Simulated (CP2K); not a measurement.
Consider 2-methoxypyrrole at its PBE geometry (Å).

```xyz
14

C    -2.3665    0.2179    0.1746
O    -1.3895   -0.8159   -0.0109
C    -0.1042   -0.3547   -0.0309
C     0.4681    0.9030    0.0713
C     1.8845    0.7097   -0.0407
C     2.1244   -0.6383   -0.2032
N     0.8926   -1.2825   -0.1912
H    -3.3404   -0.2807    0.1786
H    -2.2064    0.7366    1.1333
H    -2.3220    0.9490   -0.6485
H    -0.0545    1.8414    0.2098
H     2.6413    1.4859   -0.0056
H     3.0437   -1.1969   -0.3279
H     0.7289   -2.2746   -0.3087
```

Method: CP2K XAS_TDP, all-electron GAPW, PBEh(45%), aug-cc-pVDZ, TDA, no relativity.

Q: Predict the bright core excitations at the O K edge.

Leading lines: O2 532.06 eV. The leading line of an atom is its first one with 35 % of the strongest within 2.5 eV of its lowest line over the strength cut. 

The first six lines of each atom with a strength over 0.0015:

| atom | energy (eV) | states | strength, one atom |
| --- | --- | --- | --- |
| O2 (bonded to 2 C) | 532.06 | 1 | 0.0168 |
|  | 532.40 | 1 | 0.0048 |
|  | 532.81 | 1 | 0.0106 |
|  | 533.02 | 1 | 0.0051 |
|  | 533.82 | 1 | 0.0130 |
|  | 534.02 | 1 | 0.0053 |

Lines are vertical, at one geometry, with no vibrational structure. Without a correction of the core level, line positions, and the gaps between valence and Rydberg lines, follow the share of exact exchange. At this level such K lines come out 3 to 6 eV under measured ones. These values hold no scalar relativity, about 0.4 eV for O 1s. Rydberg lines, and the discretised continuum above threshold, depend on the basis and the box.

Run time: 96 s on 2 threads of Arm Neoverse V2, shared host (CP2K, core-level spectrum, PBEh(45%), all-electron, C5H7NO, 14 atoms, basis aug-cc-pVDZ).

[Banner, clock and machine lines of the logs are left out without a mark of their own.]

[Logs are printed without paths, hosts, clocks, repeated set-up lines and the standing remarks that a program may print on its own settings, such as how far it seeks lower states.]

[Hosts, paths, dates, database ids (printed as entryN), source tags and the programs' standing remarks are cut or masked in the printed files.]
